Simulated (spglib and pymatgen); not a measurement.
## Nb$_{2}$Tl$_{4}$Se$_{11}$: a form to analyse

An unreduced description of a crystal follows.

```yaml
crystal:
  lattice:
    - [8.78974, 9.27693, 0.00000]
    - [8.62899, 5.11734, -13.32738]
    - [0.66587, 9.27693, 0.00000]
  atoms:
    - { symbol: Nb, position: [0.15412, 0.48935, 0.88924] }
    - { symbol: Nb, position: [0.20292, 0.11335, 0.43204] }
    - { symbol: Nb, position: [0.25292, 0.60505, 0.41534] }
    - { symbol: Nb, position: [0.10412, 0.99765, 0.90594] }
    - { symbol: Se, position: [0.05312, 0.19205, 0.79674] }
    - { symbol: Se, position: [0.34152, 0.18315, 0.42514] }
    - { symbol: Se, position: [0.12642, 0.83525, 0.96814] }
    - { symbol: Se, position: [0.61322, 0.48595, 0.03104] }
    - { symbol: Se, position: [0.92702, 0.65305, 0.61614] }
    - { symbol: Se, position: [0.44222, 0.92895, 0.45184] }
    - { symbol: Se, position: [0.23062, 0.76745, 0.35314] }
    - { symbol: Se, position: [0.83082, 0.55065, 0.33844] }
    - { symbol: Se, position: [0.36892, 0.34065, 0.89394] }
    - { symbol: Se, position: [0.74382, 0.11675, 0.29024] }
    - { symbol: Se, position: [0.40082, 0.55015, 0.55734] }
    - { symbol: Se, position: [0.43002, 0.94965, 0.70514] }
    - { symbol: Se, position: [0.30392, 0.41065, 0.52454] }
    - { symbol: Se, position: [0.37782, 0.54935, 0.05554] }
    - { symbol: Se, position: [0.98812, 0.26205, 0.42734] }
    - { symbol: Se, position: [0.95622, 0.05255, 0.76394] }
    - { symbol: Se, position: [0.01552, 0.41955, 0.89614] }
    - { symbol: Se, position: [0.91482, 0.67375, 0.86944] }
    - { symbol: Se, position: [0.99682, 0.63535, 0.15074] }
    - { symbol: Se, position: [0.36022, 0.96735, 0.17054] }
    - { symbol: Se, position: [0.97922, 0.05335, 0.26574] }
    - { symbol: Se, position: [0.52622, 0.05205, 0.98284] }
    - { symbol: Tl, position: [0.07292, 0.41335, 0.43084] }
    - { symbol: Tl, position: [0.28412, 0.18935, 0.89044] }
    - { symbol: Tl, position: [0.89242, 0.87555, 0.89474] }
    - { symbol: Tl, position: [0.49712, 0.71995, 0.83904] }
    - { symbol: Tl, position: [0.64382, 0.28345, 0.95254] }
    - { symbol: Tl, position: [0.85992, 0.88275, 0.48224] }
    - { symbol: Tl, position: [0.46462, 0.72715, 0.42654] }
    - { symbol: Tl, position: [0.71322, 0.31925, 0.36874] }
```

What is the symmetry of this crystal? Give space group, standard cell and sites.

Triclinic, point group -1, Pearson symbol aP34; the primitive cell holds 34 atoms. Sites, in one of the equivalent choices of origin:

Space group P-1 (No. 2); a = 8.124 Å, b = 9.301 Å, c = 13.962 Å, α = 72.66°, β = 89.34°, γ = 85.89°

```tsv
atom	site	symmetry	x	y	z
Nb	2i	1	0.1219	0.3672	0.3037
Nb	2i	1	0.3364	0.1078	0.1880
Tl	2i	1	0.4936	0.7234	0.1120
Tl	2i	1	0.2372	0.4156	0.5814
Tl	2i	1	0.7881	0.0222	0.4258
Tl	2i	1	0.9474	0.2393	0.0179
Se	2i	1	0.0527	0.6578	0.2480
Se	2i	1	0.4016	0.0794	0.7507
Se	2i	1	0.3913	0.1825	0.3724
Se	2i	1	0.5448	0.3093	0.1182
Se	2i	1	0.6523	0.1424	0.6660
Se	2i	1	0.2653	0.4014	0.1093
Se	2i	1	0.3998	0.4443	0.3517
Se	2i	1	0.2703	0.0370	0.0393
Se	2i	1	0.1193	0.4897	0.8154
Se	2i	1	0.0289	0.1322	0.2488
Se	2i	1	0.0182	0.7107	0.5339
```

The structure is the DFT-relaxed one (GGA, GGA+U or r2SCAN) of Materials Project entry mp-638104. Analysis: spglib and pymatgen, 0.01 Å.
